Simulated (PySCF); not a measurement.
## Worked example: oscillator strength and radiative lifetime

In(OH)2(NH2) (H₄InNO₂), SMILES [OH][In]([OH])[NH2].

Coordinates come from a B3LYP-D3(BJ)/def2-SVP optimisation. The def2 effective core potentials stand for the cores of In; spin–orbit coupling is left out. One conformer was computed; it need not be the lowest.

TDDFT-CAM-B3LYP/def2-SVPD run with PySCF puts the first singlet state with f over 0.02 at 4.92 eV (vertical), with the transition dipole (0.170, -0.067, 0.577) in atomic units.

### Question
Find the oscillator strength, the wavelength and the radiative lifetime that this transition would have in vacuum if emission retraced absorption.

### Answer

|μ|² = 0.3663 au, so |μ| = 1.54 D. ΔE = 4.92/27.211 = 0.1808 hartree. f = (2/3) ΔE |μ|² = 0.044 (the program prints 0.044).
λ = 1239.84/4.92 = 252 nm; ν = 39682 cm⁻¹.
Einstein's coefficient A = 0.6670 ν² f s⁻¹ (ν in cm⁻¹) = 4.6e7 s⁻¹, so τ = 1/A = 22 ns. This state is S1. The figure is the radiative limit of this one transition; relaxation, internal conversion, crossing to triplets and a medium change what is measured.
